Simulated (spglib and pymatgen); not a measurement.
Space group Pm-3m (No. 221); a = b = c = 3.644 Å, α = β = γ = 90.00°

```json
[
 {"atom": "Tm", "site": "1b", "symmetry": "m-3m", "x": "0.5000", "y": "0.5000", "z": "0.5000"},
 {"atom": "Hg", "site": "1a", "symmetry": "m-3m", "x": "0.0000", "y": "0.0000", "z": "0.0000"}
]
```

All Tm atoms are moved by 0.15 Å along [111], the rest is kept.

Which space group has the crystal after this change?

Trigonal, point group 3m (order 6, from 48), Pearson symbol hR2. Geometry alone; nothing is said of energy. Sites in one of the equivalent settings:

Space group R3m, hexagonal axes (No. 160); a = b = 5.1539 Å, c = 6.3123 Å, α = β = 90.00°, γ = 120.00°

| atom | site | symmetry | x | y | z |
|---|---|---|---|---|---|
| Tm | 3a | 3m | 0.0000 | 0.0000 | 0.5238 |
| Hg | 3a | 3m | 0.0000 | 0.0000 | 0.0000 |

The structure is the DFT-relaxed one (GGA, GGA+U or r2SCAN) of Materials Project entry mp-11475. Worked out with spglib and pymatgen to 0.01 Å.
